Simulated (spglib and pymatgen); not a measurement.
**K2Te2O5 in P2₁/c**

```cif
data_K8O20Te8
_chemical_formula_sum 'K8 Te8 O20'
_space_group_name_H-M_alt 'P21/c'
_space_group_IT_number 14
_space_group_name_Hall '-P 2ybc'
_cell_length_a 7.73039
_cell_length_b 15.22048
_cell_length_c 5.47089
_cell_angle_alpha 90.000
_cell_angle_beta 94.066
_cell_angle_gamma 90.000
loop_
_atom_site_label
_atom_site_type_symbol
_atom_site_symmetry_multiplicity
_atom_site_Wyckoff_symbol
_atom_site_fract_x
_atom_site_fract_y
_atom_site_fract_z
_atom_site_occupancy
K1 K 4 e 0.62600 0.06740 0.23430 1
K2 K 4 e 0.12080 0.81840 0.23560 1
Te1 Te 4 e 0.41390 0.31650 0.19880 1
Te2 Te 4 e 0.11910 0.06240 0.25240 1
O1 O 4 e 0.05370 0.64590 0.22660 1
O2 O 4 e 0.31530 0.13610 0.33950 1
O3 O 4 e 0.14370 0.43870 0.41650 1
O4 O 4 e 0.55330 0.24440 0.00110 1
O5 O 4 e 0.56500 0.40960 0.23410 1
```

**Question.** Do the factor-group analysis of the Γ-point phonons.

**Answer.** Point group 2/m, 36 atoms in the primitive cell, 108 modes. Γ = 27Ag + 27Bg + 27Au + 27Bu. Acoustic: Au + 2Bu. IR active: 26Au + 25Bu. Raman active: 27Ag + 27Bg. Silent: none. (Labels as in phonopy's character tables, standard setting.)

**Question.** Can this crystal be polar, piezoelectric or chiral, and how many independent tensor components has it?

**Answer.** Point group: 2/m
Centre of inversion: yes
Chiral (Sohncke) group: no
Spontaneous polarisation: forbidden
Dielectric tensor: 4 independent; non-zero ε11, ε22, ε33, ε13
Piezoelectric tensor: all zero
Elastic tensor: 13 independent; non-zero C11, C12, C13, C15, C22, C23, C25, C33, C35, C44, C46, C55, C66

(Cartesian frame: b along y, a along x; Voigt indices.)

Structure: Materials Project mp-29129, relaxed with DFT. Worked out with spglib and pymatgen to 0.01 Å.
